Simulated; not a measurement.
Worked example: self-consistent single point of LiF (Fm-3m, 2 atoms in the cell) in the unnamed code

Computed with PBE0, default PAW files made with PBE (plane waves; the unnamed code).

The input file:

Input for the unnamed code:
```yaml
crystal:
  lattice:
    - [0.000000, 2.034365, 2.034365]
    - [2.034365, 0.000000, 2.034365]
    - [2.034365, 2.034365, 0.000000]
  atoms:
    - { symbol: Li, position_ang: [0.000000, 0.000000, 0.000000] }
    - { symbol: F, position_ang: [2.034365, 2.034365, 2.034365] }
basis:
  ecutwfc: 30.9 Ry
kpoints:
  mp_grid:
    grid: [12, 12, 12]
hamiltonian:
  xc: pbe0
  pseudopotentials:
    kind: paw
scf:
  occupations:
    method: fermi_dirac
    width: 0.0037 Ry
output:
  forces: true
  eigenvalues: true
  stress: true
```

Output (repeated stretches shortened):

```
WARN output.stress: scf.convergence.dr2_threshold = 1e-7 eV (the SCF's general default) is looser than the 2e-10 eV advised for a printed stress (1e-10 eV for …
WARN output.stress: scf.exx.energy_threshold = 1e-6 eV is looser than the 2e-8 eV advised for a stress under a hybrid functional (1e-8 eV for each atom of the …
WARN dft: RAYON_NUM_THREADS=1 ignored (pool sized by the plan → 1); use --threads N
Pseudopotentials: kind: paw
Pseudopotential: Li, paw, valence charge 3
Pseudopotential: F, paw, valence charge 7
Crystal: 2 atoms, lattice volume = 16.839 Å³
Basis set: ecut = 420.4159175005146 eV, 331 PW (Γ), exchange–correlation on 40×40×40 points (8 copies of the dense FFT grid, shifted against one another)
Bands: 9, of which v1, the nominal top of the filled ones, is band 5 counted from 1 (4 counted from 0)
Symmetry: 48 space group operations
Space group: Fm-3m (ITA 225), of the structure as read, at distance tolerance 2.6e-5 Å
k-points: 72 of 1728
PAW frozen core: F, regenerated for the run's functional, and the local potential with it
Initial density: superposition of atomic densities (neutral atoms: chi_scale 0, normalization atom), corrected by the library's trained network
Initial wavefunctions: pseudopotential atomic-orbital guess
Eigensolver: davidson
Functional: x = pbe(κ = 0.804, μ = 0.2195149727645171), c = pbe(β = 0.06672455060314922), warm-up for x = 0.75 pbe(κ = 0.804, μ = 0.2195149727645171) + 0.25 exact, c = pbe(β = 0.06672455060314922)
   [... inner SCF lines left out ...]
SCF 1 stopped early in 2 iterations: F = -1016.170543 eV  dr2 = 5.88e-6
Functional: x = 0.75 pbe(κ = 0.804, μ = 0.2195149727645171) + 0.25 exact, c = pbe(β = 0.06672455060314922)
Exchange kernel: α = 0.2500, full range, Wigner–Seitz truncation, v(0) = 32795.8615 eV·Å³, q-mesh 12×12×12, nearest image of the exchange supercell L = 34.52 …
SCF 2 converged in 6 iterations: F = -1016.254285 eV  dr2 = 6.53e-8
hybrid outer 1: dexx = +3.146e-3 eV, tail = 5.42e-6 eV
Exchange kernel: α = 0.2500, full range, Wigner–Seitz truncation, v(0) = 32795.8615 eV·Å³, q-mesh 12×12×12, nearest image of the exchange supercell L = 34.52 …
SCF 3 converged in 3 iterations: F = -1016.254416 eV  dr2 = 1.11e-9
hybrid outer 2: dexx = +1.009e-7 eV, tail = 4.53e-9 eV, Δε = 1.37e-3 eV (about 4.60e-5 eV left of the loop's levels)
hybrid SCF converged: 2 outer / 9 inner (+2 warm-up), last move |dexx| = 1.01e-7 eV, tail = 4.53e-9 eV
Stability not checked (fock_operator)
Free energy (F): -1016.254416 eV
Frozen-core exchange: fock
Harris-Foulkes:  -1016.254416 eV  (|F-HF|=3.31e-10)
Internal energy: -1016.254416 eV  (E = F + TS)
E sigma→0 (E₀):  -1016.254416 eV
Fermi energy:    4.670924 eV
--- Per-component energies (eV) ---
  E_band       = -148.825263
  E_kinetic    = 232.015259
  E_local      = -651.129489  (includes V_loc(G=0)·N_el)
  E_nonlocal   = 39.022160
  E_hartree    = 229.341375
  E_xc         = -70.836001
  E_vxc        = -90.854159  (∫ρ·V_xc dr)
  E_exx        = -42.525786  (= α·E_x^exact, valence–valence)
  E_paw        = -200.563000  (= ΣΔE_a)
  E_vpaw       = -51.512435  (= ΣTr[D̂ρ^β])
  E_aug_tail   = 0.002230  (compensation charges beyond the density's cutoff)
  E_ewald      = -551.552542
  E_core_change = -0.028621  (= ΣΔE_core)
  E_smearing   = -0.000000  (= −TS)
  E_closure    = -0.000000  (closes the sum)
  Σ components = -1016.254416   (vs F -1016.254416, Δ=-1.14e-13)
--- Forces (eV/Å), atoms counted from 1 ---
  atom   1  Li    -0.00000000     0.00000000    -0.00000000
  atom   2  F      0.00000000    -0.00000000     0.00000000
  max |Σ_I F_I| component: 4.28e-29 eV/Å
--- Stress (GPa, compression-positive) ---
       -2.987725      -0.000000       0.000000
        0.000000      -2.987725       0.000000
        0.000000       0.000000      -2.987725
  P = ⅓ Tr σ = -2.9877 GPa (-29.877 kbar)
  The stress holds the Pulay correction. Without it, at fixed plane waves, as pw.x and ABINIT print it: P = -3.3112 GPa
--- Band table (eV; the first three rows and the last of 72) ---
  k-point 0: bands = ["-44.3999", "-22.8630", "-1.3712", "-1.3712", "-1.3712", "10.5025", "25.7157", "25.7157", "25.7157"]
  k-point 1: bands = ["-44.3965", "-22.8361", "-1.5760", "-1.3879", "-1.3879", "10.7189", "23.4088", "24.6670", "24.6670"]
  k-point 2: bands = ["-44.3869", "-22.7614", "-2.1027", "-1.4327", "-1.4327", "11.2543", "21.1739", "23.4131", "23.4131"]
  k-point 71: bands = ["-44.3327", "-22.2094", "-3.4461", "-3.4461", "-2.1945", "16.7206", "16.7206", "19.1304", "20.8441"]
```

The run converged, with 11 iterations in all over 3 SCF loops.

The starting cell comes from a database of computed structures (which also holds hypothetical and non-ambient phases and stackings), without a prior relaxation at this level. Its lattice was rescaled by a random factor within 2.5 % of one. The unnamed code's pressure includes its estimate of the finite-basis (Pulay) stress.

Cost on one core of a shared machine: roughly 90 s.
